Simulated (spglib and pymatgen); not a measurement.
Pr₄Mn₂As₅ structure problem

Pr4Mn2As5: trigonal, a = 4.2157 Å, b = 4.2157 Å, c = 17.5817 Å, α = 90.00°, β = 90.00°, γ = 120.00°.

Task: Give the spacings of the planes (2 -1 3) and (2 -2 3) and the angle between them.

Result: d(2 -1 3) = 1.983 Å, d(2 -2 3) = 1.743 Å, angle between normals 28.5°; both lie in the zone [3 0 -2].

Task: Compute d for (3 2 -1) and (-1 -1 2) and their interplanar angle.

Result: d(3 2 -1) = 0.837 Å, d(-1 -1 2) = 2.050 Å, angle between normals 167.4°; both lie in the zone [3 -5 -1].

Task: Give the spacings of the planes (-1 3 1) and (110) and the angle between them.

Result: d(-1 3 1) = 1.376 Å, d(110) = 2.108 Å, angle between normals 49.3°; both lie in the zone [-1 1 -4].

The structure is the DFT-relaxed one (GGA, GGA+U or r2SCAN) of Materials Project entry mp-1095424. By spglib and pymatgen, symprec 0.01 Å.
